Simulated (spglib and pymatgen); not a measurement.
Dy2Mn12P7: a form to analyse

A powder of Dy$_{2}$Mn$_{12}$P$_{7}$ is hexagonal.

Simulated powder pattern, Cu Kα, λ = 1.54184 Å (kinematic, ideal powder, no thermal factors, no anomalous dispersion; the 18 strongest lines at most, above 1 %, up to 2θ = 90°):

| 2θ (°) | I/Imax (%) |
|---|---|
| 10.98 | 6.1 |
| 19.08 | 5.9 |
| 27.11 | 13 |
| 29.33 | 8.7 |
| 33.37 | 17 |
| 38.72 | 100 |
| 40.37 | 8.5 |
| 41.96 | 6.4 |
| 45.01 | 7.4 |
| 47.91 | 11 |
| 50.68 | 14 |
| 52.02 | 16 |
| 55.91 | 9.9 |
| 66.70 | 11 |
| 70.08 | 8.6 |
| 75.58 | 11 |
| 83.05 | 5.7 |
| 87.28 | 7.8 |

**Question.** Assign Miller indices and find the cell.

**Answer.** Centring P, a = b = 9.303 Å, c = 3.602 Å, α = β = 90.00°, γ = 120.00°. Lines: 10.98° (1 0 -1 0), 19.08° (1 1 -2 0), 27.11° (1 0 -1 1), 29.33° (2 1 -3 0)+(1 2 -3 0), 33.37° (3 0 -3 0)+(2 0 -2 1), 38.72° (2 1 -3 1)+(1 2 -3 1), 40.37° (1 3 -4 0)+(3 1 -4 0), 41.96° (3 0 -3 1), 45.01° (4 0 -4 0), 47.91° (3 1 -4 1)+(1 3 -4 1), 50.68° (0002), 52.02° (1 4 -5 0)+(4 1 -5 0), 55.91° (3 2 -5 1)+(2 3 -5 1), 66.70° (2 4 -6 1)+(4 2 -6 1), 70.08° (4 0 -4 2)+(1 5 -6 1), 75.58° (1 4 -5 2)+(6 0 -6 1), 83.05° (6 1 -7 1)+(4 4 -8 0), 87.28° (2 1 -3 3)+(1 2 -3 3). The structure behind the pattern has space group P-6 (No. 174); the lines alone need not fix it.

Structure: Materials Project mp-1190617, relaxed with DFT. Worked out with spglib and pymatgen to 0.01 Å.
